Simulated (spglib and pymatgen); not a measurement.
Simulated powder pattern, Cu Kα1, λ = 1.54056 Å (kinematic, ideal powder, no thermal factors, no anomalous dispersion; the 14 strongest lines at most, above 1 %, up to 2θ = 90°):

```tsv
2θ (°)	I/Imax (%)
20.95	18
21.69	22
23.62	11
25.95	100
30.33	50
32.21	12
38.31	19
39.23	11
39.91	27
40.75	44
42.81	16
44.11	13
53.37	16
63.29	10
```

Question: To which candidate does the pattern belong?
(A) RbHSeO4, P1 (No. 1), a = 4.5929 Å, b = 7.4999 Å, c = 10.5220 Å, α = 69.16°, β = 78.05°, γ = 89.46°
(B) RbPH2O2, Pnma (No. 62), a = 8.2742 Å, b = 6.4522 Å, c = 7.7203 Å, α = β = γ = 90.00°
(C) RbH2OF, Pnma (No. 62), a = 8.1868 Å, b = 4.2210 Å, c = 8.4750 Å, α = β = γ = 90.00°
(D) RbSO3F, Pnma (No. 62), a = 9.0664 Å, b = 6.2319 Å, c = 7.7449 Å, α = β = γ = 90.00°

Answer: C, RbH2OF, Pnma (No. 62), a = 8.1868 Å, b = 4.2210 Å, c = 8.4750 Å, α = β = γ = 90.00°

Other candidates: RbHSeO4, DFT-relaxed, Materials Project mp-695829; RbPH2O2, DFT-relaxed, Materials Project mp-24212; RbSO3F, DFT-relaxed, Materials Project mp-1219578.

Coordinates from mp-23700 of the Materials Project (computed, not measured). Worked out with spglib and pymatgen to 0.01 Å.
